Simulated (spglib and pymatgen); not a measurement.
**LaZnSbO: one structure**

This cell was written in a non-standard basis with a shifted origin.

```xyz
8
Lattice="-0.0630 -5.5176 9.0009 -8.2854 -0.9386 7.7438 -5.7409 1.1344 -1.3480" Properties=species:S:1:pos:R:3 pbc="T T T"
La    -6.2767    -0.7301     4.7128
La    -9.7543    -0.6575     6.2083
O     -2.4691    -3.2669     6.4261
O     -5.3396    -2.6997     5.7521
Sb    -2.8960    -0.8816     3.5635
Sb   -13.1351    -0.5061     7.3575
Zn    -9.4823    -3.1690     9.6240
Zn    -6.6118    -3.7362    10.2980
```

Question: Reduce this cell to its standard setting and name the space group.

Answer: Tetragonal, point group 4/mmm, Pearson symbol tP8; the primitive cell holds 8 atoms. Sites, in one of the equivalent choices of origin:

Space group P4/nmm, origin choice 1 (No. 129); a = b = 4.246 Å, c = 9.666 Å, α = β = γ = 90.00°

```
atom  site  symmetry       x       y       z
----  ----  --------  ------  ------  ------
La      2c       4mm  0.5000  0.0000  0.1193
Zn      2b      -4m2  0.5000  0.5000  0.5000
Sb      2c       4mm  0.0000  0.5000  0.3198
O       2a      -4m2  0.0000  0.0000  0.0000
```

Structure: Materials Project mp-12515, relaxed with DFT. (spglib and pymatgen; tolerance 0.01 Å.)
